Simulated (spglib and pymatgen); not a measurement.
**Sm$_{3}$AlCoS$_{7}$: a form to analyse**

Sm₃AlCoS₇: hexagonal, a = 9.7334 Å, b = 9.7334 Å, c = 6.1726 Å, α = 90.00°, β = 90.00°, γ = 120.00°.

Q: Compute d for (3 2 -2) and (1 2 -1) and their interplanar angle.

A: d(3 2 -2) = 1.639 Å, d(1 2 -1) = 2.831 Å, angle between normals 15.9°; both lie in the zone [214].

Q: Compute d for (232) and (323) and their interplanar angle.

A: d(232) = 1.639 Å, d(323) = 1.409 Å, angle between normals 15.2°; both lie in the zone [1 0 -1].

Q: Give the spacings of the planes (2 -1 2) and (-2 3 2) and the angle between them.

A: d(2 -1 2) = 2.606 Å, d(-2 3 2) = 2.217 Å, angle between normals 68.7°; both lie in the zone [-2 -2 1].

Structure: Materials Project mp-1191886, relaxed with DFT. Worked out with spglib and pymatgen to 0.01 Å.
